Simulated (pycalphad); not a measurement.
Computed with pycalphad from the COST 507 light-alloy database (1999), at 1 atm. The data set is of 1999 and partly superseded. Phase fractions are per mole of atoms.

**Question.** Give the equilibrium state of Al-3.319Fe-3.305Mn (wt.%) at 727 °C.

**Answer.** LIQUID, fraction 0.958, with 2.3 Fe, 2.9 Mn wt.%; AL13FE4, fraction 0.023, with 32.0 Fe, 7.2 Mn wt.%; AL6MN, fraction 0.018, with 9.9 Fe, 15.6 Mn wt.%.

**Question.** Give the equilibrium state of Al-3.319Fe-3.305Mn (wt.%) at 327 °C.

**Answer.** FCC_A1, fraction 0.766, with <0.01 Fe, <0.01 Mn wt.%; AL6MN, fraction 0.234, with 12.8 Fe, 12.7 Mn wt.%.

Database names, with the compositions (at.%) that they take in these runs: AL13FE4: Al 76 Fe 19 Mn 4; AL6MN: Al 86 Mn 7-9 Fe 5-7. FCC_A1 is fcc.
